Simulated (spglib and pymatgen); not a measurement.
Simulated powder pattern, Cu Kα1, λ = 1.54056 Å (kinematic, ideal powder, no thermal factors, no anomalous dispersion; the 14 strongest lines at most, above 1 %, up to 2θ = 90°):

```tsv
2θ (°)	I/Imax (%)
22.88	21
33.05	24
33.50	19
34.73	100
43.38	33
47.77	12
55.60	11
55.90	17
60.69	15
63.03	10
66.49	8.6
73.30	7.5
74.02	21
86.44	8.0
```

Problem. Which structure gives this pattern?
(A) GdSi3Ir, I4mm (No. 107), a = b = 4.2117 Å, c = 9.8270 Å, α = β = γ = 90.00°
(B) Pr(SiAg)2, I4/mmm (No. 139), a = b = 4.2524 Å, c = 10.6804 Å, α = β = γ = 90.00°
(C) Gd(SiAg)2, I4/mmm (No. 139), a = b = 4.1680 Å, c = 10.6895 Å, α = β = γ = 90.00°
(D) Gd(SiNi)2, I4/mmm (No. 139), a = b = 3.9690 Å, c = 9.5306 Å, α = β = γ = 90.00°

Solution. C, Gd(SiAg)2, I4/mmm (No. 139), a = b = 4.1680 Å, c = 10.6895 Å, α = β = γ = 90.00°

Other candidates: Gd(SiNi)2, DFT-relaxed, Materials Project mp-20956; GdSi3Ir, DFT-relaxed, Materials Project mp-1069477; Pr(SiAg)2, DFT-relaxed, Materials Project mp-31203.

The structure is the DFT-relaxed one (GGA, GGA+U or r2SCAN) of Materials Project entry mp-21287. Analysis: spglib and pymatgen, 0.01 Å.
